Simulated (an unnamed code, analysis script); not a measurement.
Records of electronic-structure calculations.

## LiMnO2: moments against volume

The structure is monoclinic, space group C2/m (No. 12). Conventional cell: a = 5.441 Å, b = 2.810 Å, c = 5.358 Å, α = 90.00°, β = 116.23°, γ = 90.00°. Nearest to Li lie 6 O at 2.09 to 2.26 Å. Nearest to Mn lie 6 O at 1.92 to 2.33 Å. O has 3 Mn at 1.92 to 2.33 Å and 3 Li at 2.09 to 2.26 Å nearest. Farther neighbours and most contacts between anions are not listed.

```xyz
4
Lattice="2.7204 -1.4049 0.0000 2.7204 1.4049 0.0000 -2.3677 0.0000 4.8063" Properties=species:S:1:pos:R:3 pbc="T T T"
Li    1.5365    0.0000    2.4031
Mn    0.0000    0.0000    0.0000
O     3.3985    0.0000    1.1235
O    -0.3255    0.0000    3.6827
```

```yaml
method: LDA with U = 4 eV on Mn d, PAW set soft_2 (files made for PBE); collinear runs of a cell scaled along its periodic directions, from three starts (and 4 further levels or steps)
program: the unnamed code and analysis script 1
settings_of_one_run: cutoff 420 eV, 7×7×4 k-mesh, Fermi-Dirac occupations, smearing width 0.05 eV, starting moments 0 4.5 0 0 μB
cost: 27 runs, 3.2 min in all on 1 thread of Intel Xeon 6975P-C (Granite Rapids), shared host (the runs of this entry)
notes: In doubt: warnings of the run leave room for a lower electronic state (unnamed code, analysis script), so energies may not be the lowest and differences between runs may mislead. The program’s warnings: stress SCF threshold loose. Both magnetic starts, which share one pattern of signs, end on one state at every size; other orders were not tried. Without spin the lowest energy lies at 0.93, under the magnetic state’s 1: moments expand the cell. The cell’s shape and the atoms were not relaxed.
lowest_run: factor 1, initial moments
largest_moment_initial_start: 2.87 μB at 0.7 to 3.63 μB at 1.25
gain_by_magnetism: 310.0 to 838.2 meV/atom
```

From a factor of 0.7 to 1.25 the largest moment goes from 2.9 to 3.63 μB. Site moments are taken in spheres that grow with the cell, while the cell's net moment stays at 4.00 μB.

[Logs and program files are shortened in this print: banners, set-up blocks, solver, clock and traceback lines can be left out without a mark of their own.]

[Logs are printed without paths, hosts, clocks, repeated set-up lines and the standing remarks that a program may print on its own settings, such as how far it seeks lower states.]

[Hosts, paths, dates, database ids (printed as entryN), source tags and the programs' standing remarks are cut or masked in the printed files.]
